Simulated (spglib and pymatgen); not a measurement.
Space group P2₁/m (No. 11); a = 5.581 Å, b = 6.837 Å, c = 9.671 Å, α = γ = 90.00°, β = 91.37°

```json
[
 {"atom": "K", "site": "4f", "symmetry": "1", "x": "0.2448", "y": "0.5209", "z": "0.2426"},
 {"atom": "Fe", "site": "2e", "symmetry": "m", "x": "0.7694", "y": "0.2500", "z": "0.3594"},
 {"atom": "P", "site": "2e", "symmetry": "m", "x": "0.2813", "y": "0.2500", "z": "0.5673"},
 {"atom": "C", "site": "2e", "symmetry": "m", "x": "0.7306", "y": "0.2500", "z": "0.0986"},
 {"atom": "O", "site": "2e", "symmetry": "m", "x": "0.2917", "y": "0.7500", "z": "0.0299"},
 {"atom": "O", "site": "2e", "symmetry": "m", "x": "0.9381", "y": "0.2500", "z": "0.1674"},
 {"atom": "O", "site": "2e", "symmetry": "m", "x": "0.5477", "y": "0.2500", "z": "0.1839"},
 {"atom": "O", "site": "4f", "symmetry": "1", "x": "0.2445", "y": "0.0631", "z": "0.6549"},
 {"atom": "O", "site": "2e", "symmetry": "m", "x": "0.1043", "y": "0.2500", "z": "0.4395"},
 {"atom": "O", "site": "2e", "symmetry": "m", "x": "0.5465", "y": "0.2500", "z": "0.5149"}
]
```

Q: How many optical modes are there at Γ, of which symmetry, and which show in IR and Raman spectra?

A: Point group 2/m, 24 atoms in the primitive cell, 72 modes. Γ = 22Ag + 14Bg + 14Au + 22Bu. Acoustic: Au + 2Bu. IR active: 13Au + 20Bu. Raman active: 22Ag + 14Bg. Silent: none. (Labels as in phonopy's character tables, standard setting.)

Structure: Materials Project mp-773453, relaxed with DFT. Analysis: spglib and pymatgen, 0.01 Å.
